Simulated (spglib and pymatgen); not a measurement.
Film: CeNiSnH2, P6₃/mmc (No. 194), a = b = 4.3696 Å, c = 8.3640 Å, α = β = 90.00°, γ = 120.00°.

Substrate: Pt, Fm-3m (No. 225), a = b = c = 3.9432 Å, α = β = γ = 90.00°; face (111).

Q: Find a small coincidence cell for low-index faces of CeNiSnH2 on Pt (111), and its misfit.

A: Several could match; the one computed here: lattice matching after Zur and McGill, cells up to 250 Å², about 3 % in length and 1 % in angle, strain as put on the film; geometry alone, chemistry at the interface ignored.

| film face | film meshes | substrate meshes | area (Å²) | side 1 (Å) | side 2 (Å) | angle (°) | strain 1 (%) | strain 2 (%) |
|---|---|---|---|---|---|---|---|---|
| (001) | 3 | 7 | 47.1 | 7.38 | 7.38 | 60.0 | -2.5 | -2.5 |
| (100) | 6 | 34 | 228.9 | 9.66 | 23.82 | 84.2 | +2.4 | +1.8 |
| (110) | 3 | 28 | 188.5 | 7.38 | 25.55 | 90.0 | -2.5 | +1.8 |
| (101) | 6 | 36 | 242.4 | 11.15 | 22.13 | 79.1 | -1.1 | +2.0 |

Pt: Coordinates from mp-126 of the Materials Project (computed, not measured).

The structure is the DFT-relaxed one (GGA, GGA+U or r2SCAN) of Materials Project entry mp-542856. (spglib and pymatgen; tolerance 0.01 Å.)
